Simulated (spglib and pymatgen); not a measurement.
```
ScSiIr
1.0
    6.48458     0.00000     0.00000
    0.00000     4.05941     0.00000
    0.00000     0.00000     7.27833
Sc Si Ir
4 4 4
Direct
  0.00973   0.25000   0.68601
  0.99027   0.75000   0.31399
  0.49027   0.75000   0.18601
  0.50973   0.25000   0.81399
  0.29080   0.25000   0.37948
  0.70920   0.75000   0.62052
  0.20920   0.75000   0.87948
  0.79080   0.25000   0.12052
  0.16052   0.25000   0.06049
  0.83948   0.75000   0.93951
  0.33948   0.75000   0.56049
  0.66052   0.25000   0.43951
```

Task: Compute the reciprocal basis b1, b2, b3 (a_i·b_j = 2π δ_ij).

Result: rows in 1/Å:
```
0.9689  0.0000  0.0000
0.0000  1.5478  0.0000
0.0000  0.0000  0.8633
```

Zone volume 1.295 Å⁻³.

Task: Reduce the Γ-centred 7×11×6 Monkhorst–Pack mesh by symmetry and time reversal: how many points are left?

Result: 96 of 462.

The structure is the DFT-relaxed one (GGA, GGA+U or r2SCAN) of Materials Project entry mp-1095563. (spglib and pymatgen; tolerance 0.01 Å.)
